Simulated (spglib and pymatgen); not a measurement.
**PrPO4 in I4₁/amd**

Space group I4₁/amd, origin choice 1 (No. 141); a = b = 7.145 Å, c = 6.256 Å, α = β = γ = 90.00°

```json
[
 {"atom": "Pr", "site": "4a", "symmetry": "-4m2", "x": "0.0000", "y": "0.0000", "z": "0.0000"},
 {"atom": "P", "site": "4b", "symmetry": "-4m2", "x": "0.0000", "y": "0.0000", "z": "0.5000"},
 {"atom": "O", "site": "16h", "symmetry": ".m.", "x": "0.3297", "y": "0.0000", "z": "0.0989"}
]
```

**Question.** Generate every atomic position in the conventional cell.

**Answer.** 24 atoms, in fractional coordinates:

```csv
atom,x,y,z
Pr,0.0000,0.0000,0.0000
Pr,0.0000,0.5000,0.2500
Pr,0.5000,0.0000,0.7500
Pr,0.5000,0.5000,0.5000
P,0.0000,0.0000,0.5000
P,0.0000,0.5000,0.7500
P,0.5000,0.0000,0.2500
P,0.5000,0.5000,0.0000
O,0.0000,0.1703,0.3489
O,0.0000,0.3297,0.9011
O,0.0000,0.6703,0.9011
O,0.0000,0.8297,0.3489
O,0.1703,0.0000,0.6511
O,0.1703,0.5000,0.5989
O,0.3297,0.0000,0.0989
O,0.3297,0.5000,0.1511
O,0.5000,0.1703,0.4011
O,0.5000,0.3297,0.8489
O,0.5000,0.6703,0.8489
O,0.5000,0.8297,0.4011
O,0.6703,0.0000,0.0989
O,0.6703,0.5000,0.1511
O,0.8297,0.0000,0.6511
O,0.8297,0.5000,0.5989
```

Coordinates from mp-1102008 of the Materials Project (computed, not measured). (spglib and pymatgen; tolerance 0.01 Å.)
